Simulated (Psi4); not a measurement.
dichlorodifluoromethane (CCl$_{2}$F$_{2}$), singlet, at a GFN2-xTB geometry. Base run: PBE/6-31G in Psi4 1.11.

Geometry (Å):
```xyz
5

F     -0.0757    -1.1844    -1.0079
C     -0.0277    -0.3389     0.0179
F     -0.1087    -1.0687     1.1272
Cl    -1.4052     0.7740    -0.0637
Cl     1.5126     0.5384    -0.0058
```
Charge 0, spin multiplicity 1.
All else is at Psi4's defaults (density fitting, Cartesian functions).

The base run was repeated with changes; each row names its change, and settings that it needs were set with it.

```
change                                                             basis functions       E (Eh)  dipole (D)
-----------------------------------------------------------------  ---------------  -----------  ----------
base                                                                            53  -1157.42738        0.22
basis = cc-pVTZ-DK; relativity = spin-free X2C (with scf_type pk)              158  -1160.75027        0.21
basis = cc-pVDZ-DK; relativity = none (with scf_type pk)                        78  -1156.89401        0.08
basis = cc-pVTZ-DK; relativity = none (with scf_type pk)                       158  -1156.93457        0.20
basis = cc-pVDZ-DK; relativity = spin-free X2C (with scf_type pk)               78  -1160.63008        0.09
```

Total energies compare only within one method and basis.

Basis sets contracted for a relativistic Hamiltonian are a mismatch without it, so the rows without relativity aren't non-relativistic limits. No row has spin-orbit coupling; sets with core potentials leave out the core electrons.
